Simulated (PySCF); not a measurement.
Gas-phase reaction: 2 ZrOCl₂ + 4 F + O₂ = 2 ZrO₂ + 4 ClF

Energies from PySCF (xtb for GFN2), thermal terms from the rigid-rotor harmonic-oscillator model, ideal gas at 1 bar. † marks an energy on the PBE0/def2-TZVP geometry and frequencies; other levels use their own. MP2 freezes the core. Open shells (unrestricted): F (multiplicity 2), O₂ (multiplicity 3); the rest are closed-shell singlets. GFN2 has no spin-polarisation term. Spin-orbit splitting is ignored; it lowers the true energy and changes the entropy of F. B3LYP is the form with VWN-RPA correlation. Zr: scalar-relativistic def2 core potential, no spin-orbit coupling. ZrOCl₂: computed as isolated molecules; such fragments, hydroxides, amides, oligomers or adducts are transient or little studied in the gas. MP2 isn't extrapolated to the basis-set limit.

```
level              ΔH°(298 K), kJ
-----------------  --------------
B3LYP/def2-TZVP†              142
BLYP/def2-TZVP†                 ?
GFN2-xTB                       54
HF/def2-TZVP†                   ?
MP2/def2-SVP†                 272
PBE/def2-SVP                    ?
PBE/def2-TZVP†                  ?
r2SCAN/def2-TZVP†             183
```

Q: Complete the blanks.

A: 
- BLYP/def2-TZVP†, ΔH°(298 K), kJ: -1
- HF/def2-TZVP†, ΔH°(298 K), kJ: 979
- PBE/def2-SVP, ΔH°(298 K), kJ: 80
- PBE/def2-TZVP†, ΔH°(298 K), kJ: -15
